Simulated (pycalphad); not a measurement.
**Solubility of Cr in fcc Cu**

Computed with pycalphad from the COST 507 light-alloy database (1999), at 1 atm. The database dates from 1999; later assessments differ in places, in temperatures and in the compounds included. Kinetics are ignored, which matters at the lower temperatures.

Each column gives the Cr content (at.%) of the matrix in two-phase equilibrium with that one phase alone, all others suspended, so the columns of phases that are not stable there are metastable solubilities; "dissolved" means that the alloy named is a single phase.

```csv
T (°C),against bcc,stable phases of Cu-15Cr (at.%)
227,4.1e-7,bcc + fcc
327,1.9e-5,bcc + fcc
437,0.00036,bcc + fcc
537,0.0027,bcc + fcc
647,0.015,bcc + fcc
747,0.050,bcc + fcc
857,0.15,bcc + fcc
957,0.35,bcc + fcc
1067,0.77,bcc + fcc
```

Task: Fit ln x(Cr) against 1/T for the solubility against bcc (mole fractions, points under 5 at.%).

Result: The slope gives Q ≈ 96 kJ per mole of dissolved Cr, with a prefactor of about 41; the line misses the points by up to 3.0 %.
